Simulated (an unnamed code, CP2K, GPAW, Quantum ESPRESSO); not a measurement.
**LuAl₂ (P1, 6 atoms in the cell) computed with different codes at matched settings**

Self-consistent single point, at a second geometry (lattice scaled by 0.98). First geometry:

```yaml
crystal:
  lattice:
    - [0.00000, 3.85616, 3.85616]
    - [3.85616, 0.00000, 3.85616]
    - [3.85616, 3.85616, 0.00000]
  atoms:
    - { symbol: Lu, position: [0.50769, 0.49509, 0.50136] }
    - { symbol: Lu, position: [0.74196, 0.75657, 0.75052] }
    - { symbol: Al, position: [0.11692, 0.14057, 0.11653] }
    - { symbol: Al, position: [0.62624, 0.12274, 0.13140] }
    - { symbol: Al, position: [0.12081, 0.12433, 0.63640] }
    - { symbol: Al, position: [0.13638, 0.61070, 0.11378] }
```

Shared settings, as the unnamed code writes them: kpoints.mp_grid.grid = 4 4 4; scf.occupations.method = fermi_dirac; scf.occupations.width = 0.05 eV. Potentials and cutoffs stand in the table.

| code | model | ΔF from the first geometry (meV/atom) | pressure (GPa) | largest force (eV/Å) | cutoff |
|---|---|---|---|---|---|
| Quantum ESPRESSO | LDA (PZ), PSlibrary ultrasoft (LDA) pseudopotentials | -4.8 | 2.13 | 0.877 | 50 Ry |
| GPAW | LDA (Perdew-Wang 92), GPAW PAW datasets LDA (gpaw-data 1.0.1) | -4.7 | 2.17 | 0.889 | 850 eV |
| unnamed code | LDA (PW92), PAW files made with PBE | -6.3 | 1.89 | 0.884 | default |
| CP2K | LDA (Pade form), GPW, DZVP-MOLOPT-SR-GTH basis, GTH-PADE potentials (GTH_POTENTIALS) | -14.1 | 0.70 | 0.851 | grid 500 Ry |

Size of the force on each atom (eV/Å): Sizes of forces hide their directions.

| code | Lu1 | Lu2 | Al3 | Al4 | Al5 | Al6 |
|---|---|---|---|---|---|---|
| Quantum ESPRESSO | 0.347 | 0.305 | 0.662 | 0.236 | 0.577 | 0.877 |
| GPAW | 0.365 | 0.321 | 0.673 | 0.243 | 0.583 | 0.889 |
| unnamed code | 0.361 | 0.318 | 0.668 | 0.241 | 0.580 | 0.884 |
| CP2K | 0.354 | 0.318 | 0.641 | 0.228 | 0.558 | 0.851 |

On the unnamed code's run: spin-orbit coupling is off.

The spread over the programs that give each value: ΔF from the first geometry within 9.4 meV/atom; pressure within 1.47 GPa; largest force within 0.038 eV/Å.

CP2K uses small atom-centred bases, whose incompleteness enters pressures, forces and empty levels differently from a plane-wave cutoff. The unnamed code's pressure is given at a fixed set of plane waves, as the other plane-wave codes print theirs; with its correction for the finite basis it is 1.93 GPa. The same LDA comes in different parametrisations, which differ slightly. In the pressure, CP2K (by 1.43) lies more than 1 GPa from the median of the plane-wave programs.

The starting cell comes from a database of computed structures (which also holds hypothetical and non-ambient phases and stackings), without a prior relaxation at this level. Its atoms were displaced at random from the sites of space group no. 227. For this run, on top of that: lattice scaled by 0.98.

Keys are those of the unnamed code.
